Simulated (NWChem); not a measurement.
```csv
,SMILES,formula,geometry optimised at
A,[OH][Sn]([OH])([F])[NH2],SnNH4O2F,PBE-D3(BJ)/def2-SVP
B,COB(O)[SiH3],CH7BO2Si,PBE0/def2-SVP
C,FB(O)[SeH],BH2SeOF,B3LYP/6-31G* (spherical d)
D,[Si](C)(Cl)(Cl)O,CH4Cl2OSi,PBE0/def2-SVP
```

Task: Rank by dipole moment, lowest first, as NWChem gives it at B97-D/def2-SVP; def2 core potentials past Kr. Flexible species stand in one conformer each, which need not be the lowest.

Result: B (0.83 D), D (1.11 D), A (1.42 D), C (1.79 D)
